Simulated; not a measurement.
A self-consistent single point of NbCl4 (C2/m, 10 atoms in the cell) with the unnamed code

Level of theory: HSE06, default PAW files made with PBE (plane waves; the unnamed code).

Input as run:

Input for the unnamed code:
```yaml
# NbCl4
crystal:
  lattice:
    - [6.108780, -3.431055, 0.000000]
    - [6.108780, 3.431055, 0.000000]
    - [-5.522776, 0.000000, 6.316241]
  atoms:
    - { symbol: Nb, position: [0.219200, 0.780800, 0.000000] }
    - { symbol: Nb, position: [0.780800, 0.219200, 0.000000] }
    - { symbol: Cl, position: [0.318750, 0.318750, 0.844920] }
    - { symbol: Cl, position: [0.681250, 0.681250, 0.155080] }
    - { symbol: Cl, position: [0.208320, 0.208320, 0.178000] }
    - { symbol: Cl, position: [0.791680, 0.791680, 0.822000] }
    - { symbol: Cl, position: [0.779430, 0.267970, 0.297200] }
    - { symbol: Cl, position: [0.220570, 0.732030, 0.702800] }
    - { symbol: Cl, position: [0.732030, 0.220570, 0.702800] }
    - { symbol: Cl, position: [0.267970, 0.779430, 0.297200] }
basis:
  ecutwfc: 420.0
kpoints:
  mp_grid: { grid: [2, 2, 2] }
hamiltonian:
  xc: hse06
  pseudopotentials: { kind: paw }
scf:
  occupations: { method: fixed }
output:
  forces: true
  eigenvalues: true
  stress: true
```

The program printed (abridged):

```
WARN output.stress: scf.convergence.dr2_threshold = 1e-7 eV (the SCF's general default) is looser than the 1e-9 eV advised for a printed stress (1e-10 eV for …
WARN output.stress: scf.exx.energy_threshold = 1e-6 eV is looser than the 1e-7 eV advised for a stress under a hybrid functional (1e-8 eV for each atom of the …
WARN dft: RAYON_NUM_THREADS=1 ignored (pool sized by the plan → 1); use --threads N
Pseudopotentials: kind: paw
Pseudopotential: Nb, paw, valence charge 13
Pseudopotential: Cl, paw, valence charge 7
davidson cushion auto → on  (no smearing: the cushion is to keep the highest requested band from converging to the state above it …
Crystal: 10 atoms, lattice volume = 264.771 Å³
Basis set: ecut = 420 eV, 5165 PW (Γ), exchange–correlation on 96×96×120 points (8 copies of the dense FFT grid, shifted against one another)
Bands: 51, of which v1, the nominal top of the filled ones, is band 41 counted from 1 (40 counted from 0)
Symmetry: 4 space group operations
Space group: C2/m (ITA 12), of the structure as read, at distance tolerance 6.4e-5 Å
k-points: 6 of 8
PAW frozen core: Nb, regenerated for the run's functional, and the local potential with it
PAW frozen core: Cl, regenerated for the run's functional, and the local potential with it
Initial density: superposition of atomic densities (neutral atoms: chi_scale 0, normalization atom), corrected by the library's trained network
Initial wavefunctions: pseudopotential atomic-orbital guess
Eigensolver: davidson
Functional: x = pbe(κ = 0.804, μ = 0.2195149727645171), c = pbe(β = 0.06672455060314922), warm-up for x = pbe(κ = 0.804, μ = 0.2195149727645171) + 0.25 (exact − pbe) at short range (hse, ω = 0.20786987370883472 Å⁻¹), c = pbe(β = [...]
   [... inner SCF lines left out ...]
SCF 1 stopped early in 6 iterations: F = -17753.461138 eV  dr2 = 6.35e-6
Functional: x = pbe(κ = 0.804, μ = 0.2195149727645171) + 0.25 (exact − pbe) at short range (hse, ω = 0.20786987370883472 Å⁻¹), c = pbe(β = 0.06672455060314922); HSE06 as pw.x's `hse` composes it (authors' and Libxc's form: `xc: wpbeh`)
Exchange kernel: α = 0.2500, screened, ω = 0.2079 Å⁻¹, Wigner–Seitz truncation, v(0) = 1006.4739 eV·Å³, q-mesh 2×2×2, nearest image of the exchange supercell L = 13.72 Å, pair-density grid 27×27×32, without the augmentation charges, whose exchange [...]
SCF 2 stopped early in 9 iterations: F = -17763.094696 eV  dr2 = 1.16e-6
hybrid outer 1: dexx = +3.178e-2 eV, tail = 3.69e-5 eV
Exchange kernel: α = 0.2500, screened, ω = 0.2079 Å⁻¹, Wigner–Seitz truncation, v(0) = 1006.4739 eV·Å³, q-mesh 2×2×2, nearest image of the exchange supercell L = 13.72 Å, pair-density grid 27×27×32, without the augmentation charges, whose exchange [...]
SCF 3 converged in 5 iterations: F = -17763.094242 eV  dr2 = 1.33e-9
hybrid outer 2: dexx = +9.047e-7 eV, tail = 1.28e-8 eV, Δε = 2.82e-3 eV (about 5.01e-5 eV left of the loop's levels), ΔF = 1.25e-2 eV/Å (tail 9.40e-4)
hybrid SCF converged: 2 outer / 14 inner (+6 warm-up), last move |dexx| = 9.05e-7 eV, tail = 1.28e-8 eV
Stability not checked (fock_operator)
Free energy (F): -17763.094242 eV
Frozen-core exchange: fock
Harris-Foulkes:  -17763.094242 eV  (|F-HF|=5.93e-10)
Internal energy: -17763.094242 eV  (E = F + TS)
E sigma→0 (E₀):  -17763.094242 eV
Fermi energy:    2.734968 eV
--- Per-component energies (eV) ---
  E_band       = -832.324178
  E_kinetic    = 2062.869732
  E_local      = -5702.126990  (includes V_loc(G=0)·N_el)
  E_nonlocal   = 457.219788
  E_hartree    = 2028.026164
  E_xc         = -965.569678
  E_vxc        = -1111.721383  (∫ρ·V_xc dr)
  E_exx        = -193.521324  (= α·E_x^exact, valence–valence)
  E_paw        = -11470.060683  (= ΣΔE_a)
  E_vpaw       = -207.576364  (= ΣTr[D̂ρ^β])
  E_aug_tail   = 0.000737  (compensation charges beyond the density's cutoff)
  E_ewald      = -3978.207646
  E_core_change = -1.724343  (= ΣΔE_core)
  E_smearing   = -0.000000  (= −TS)
  E_closure    = -0.000001  (closes the sum)
  Σ components = -17763.094242   (vs F -17763.094242, Δ=0.00e0)
--- Forces (eV/Å), atoms counted from 1 ---
  atom   1  Nb     0.00000000     0.11980213     0.00000000
  atom   2  Nb     0.00000000    -0.11980213     0.00000000
  atom   3  Cl     0.26163827     0.00000000     0.18527813
  atom   4  Cl    -0.26163827     0.00000000    -0.18527813
  atom   5  Cl    -0.40476744     0.00000000    -0.28626295
  atom   6  Cl     0.40476744     0.00000000     0.28626295
  atom   7  Cl     0.30074850    -0.03713349    -0.40655598
  atom   8  Cl    -0.30074850     0.03713349     0.40655598
  atom   9  Cl    -0.30074850    -0.03713349     0.40655598
  atom  10  Cl     0.30074850     0.03713349    -0.40655598
  max |Σ_I F_I| component: 5.55e-17 eV/Å
--- Stress (GPa, compression-positive) ---
       -1.325332       0.000000       0.506450
        0.000000      -1.320506       0.000000
        0.506450       0.000000      -1.653382
  P = ⅓ Tr σ = -1.4331 GPa (-14.331 kbar)
  The stress holds the Pulay correction. Without it, at fixed plane waves, as pw.x and ABINIT print it: P = -1.4400 GPa
--- Band table (eV; the first three rows and the last of 6) ---
  k-point 0: bands = ["-56.5577", "-56.5222", "-31.3942", "-31.3595", "-31.2529", "-31.1099", "-31.0317", "-30.8516", "-14.2490", "-13.9261", "-13.2940", "-13.0856", "-12.9551", "-12.8817", "-12.7140", "-12.4376", "-2.8711", "-2.7876", "-2.2361", [...]
  k-point 1: bands = ["-56.5577", "-56.5222", "-31.3942", "-31.3594", "-31.2530", "-31.1099", "-31.0318", "-30.8516", "-14.2002", "-13.9320", "-13.2766", "-13.1042", "-12.9625", "-12.8636", "-12.7792", "-12.4641", "-2.8217", "-2.6467", "-2.2133", [...]
  k-point 2: bands = ["-56.5563", "-56.5235", "-31.3921", "-31.3616", "-31.2160", "-31.1025", "-31.0398", "-30.8898", "-14.0500", "-13.9331", "-13.4429", "-13.1259", "-13.0116", "-12.8709", "-12.6092", "-12.5566", "-2.5172", "-2.3471", "-2.0459", [...]
  k-point 5: bands = ["-56.5577", "-56.5222", "-31.3940", "-31.3594", "-31.2530", "-31.1102", "-31.0318", "-30.8516", "-14.1656", "-13.9327", "-13.3166", "-13.1114", "-12.9789", "-12.8440", "-12.7559", "-12.4854", "-2.8955", "-2.6385", "-2.2166", [...]
```

The run converged, with 20 iterations in all over 3 SCF loops.

The starting cell comes from a database of computed structures (which also holds hypothetical and non-ambient phases and stackings), without a prior relaxation at this level. The unnamed code's pressure includes its estimate of the finite-basis (Pulay) stress.

Cost on one core of a shared machine: roughly 2 min.
